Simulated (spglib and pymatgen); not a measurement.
Ta$_{3}$As structure problem

The cell below is in an arbitrary setting: basis, origin, orientation and order of atoms are not standard.

```
CELL_PARAMETERS angstrom
     14.66640     0.00000    14.58245
     14.75596     0.00000     0.00000
     -7.37798     2.55307     0.00000
ATOMIC_POSITIONS crystal
  As 0.62524 0.55154 0.37278
  As 0.42284 0.25434 0.36358
  As 0.12524 0.06234 0.39438
  As 0.41724 0.54934 0.37278
  As 0.61964 0.83734 0.36358
  As 0.91724 0.06014 0.39438
  As 0.92284 0.77434 0.40358
  As 0.11964 0.35734 0.40358
  Ta 0.44374 0.06234 0.37938
  Ta 0.94374 0.56654 0.38778
  Ta 0.36194 0.19634 0.84398
  Ta 0.59874 0.04514 0.37938
  Ta 0.76974 0.89774 0.88098
  Ta 0.09874 0.54934 0.38778
  Ta 0.77324 0.10274 0.88378
  Ta 0.56904 0.01494 0.90338
  Ta 0.86194 0.23594 0.92318
  Ta 0.09654 0.91514 0.39598
  Ta 0.59654 0.40274 0.37118
  Ta 0.18054 0.41534 0.92318
  Ta 0.26924 0.50914 0.88378
  Ta 0.97344 0.59674 0.86378
  Ta 0.68054 0.37574 0.84398
  Ta 0.06904 0.99514 0.86378
  Ta 0.44594 0.69654 0.37118
  Ta 0.94594 0.20894 0.39598
  Ta 0.27324 0.10254 0.88338
  Ta 0.26974 0.90034 0.88618
  Ta 0.77274 0.71394 0.88618
  Ta 0.27274 0.71134 0.88098
  Ta 0.76924 0.50894 0.88338
  Ta 0.47344 0.61654 0.90338
```

Problem. What is the symmetry of this crystal? Give space group, standard cell and sites.

Solution. Monoclinic, point group 2/m, Pearson symbol mS64; the primitive cell holds 32 atoms. Sites, in one of the equivalent choices of origin:

Space group C2/c (No. 15); a = 14.756 Å, b = 5.106 Å, c = 14.583 Å, α = 90.00°, β = 90.35°, γ = 90.00°

| atom | site | symmetry | x | y | z |
|---|---|---|---|---|---|
| Ta | 8f | 1 | 0.4311 | 0.0021 | 0.1725 |
| Ta | 8f | 1 | 0.0716 | 0.0062 | 0.1747 |
| Ta | 8f | 1 | 0.2530 | 0.2401 | 0.2022 |
| Ta | 8f | 1 | 0.0488 | 0.2499 | 0.5020 |
| Ta | 8f | 1 | 0.1583 | 0.2513 | 0.0015 |
| Ta | 8f | 1 | 0.2490 | 0.2698 | 0.4093 |
| As | 8f | 1 | 0.1051 | 0.0054 | 0.3540 |
| As | 8f | 1 | 0.3899 | 0.0100 | 0.3484 |

The structure is the DFT-relaxed one (GGA, GGA+U or r2SCAN) of Materials Project entry mp-30523. Worked out with spglib and pymatgen to 0.01 Å.
